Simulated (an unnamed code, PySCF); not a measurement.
AlCl₂, SMILES [Cl][Al+][Cl], charge +1. Atoms are numbered in the order given.

```xyz
3

Al     0.0000     0.0000     0.0000
Cl     0.0000     0.0000    -1.9927
Cl     0.0000     0.0000     1.9927
```
Charge +1, spin multiplicity 1.

Geometry optimised at ωB97X-D3(BJ)/def2-TZVP. The spin state was assumed, not searched. The isomer is the one that the SMILES or the coordinates give; other isomers of the formula were not compared.

Two levels are set side by side: PBE-D3(BJ)/def2-TZVP (unnamed code) and ωB97X-D3(BJ)/def2-TZVP (PySCF). Each level has its own optimised geometry; the coordinates shown are those of the second. Frequencies come from the Hessian of PySCF at each geometry. Differences are taken from unrounded values.

```
quantity                            ωB97X-D3(BJ)  PBE-D3(BJ)  PBE-D3(BJ) minus ωB97X-D3(BJ)
----------------------------------  ------------  ----------  -----------------------------
mean bond length (Å)                       1.993       2.012                          0.019
bond Al1–Cl2 (Å)                           1.993       2.012                          0.019
bond Al1–Cl3 (Å)                           1.993       2.012                          0.019
highest harmonic wavenumber (cm⁻¹)           821         780                            -41
mean harmonic wavenumber (cm⁻¹)              384         363                            -21
zero-point energy (kcal/mol)                2.20        2.08                          -0.12
```

GGA bonds tend to be longer and softer than those of functionals with exact exchange. Differences between two approximate levels are no errors against the true value.
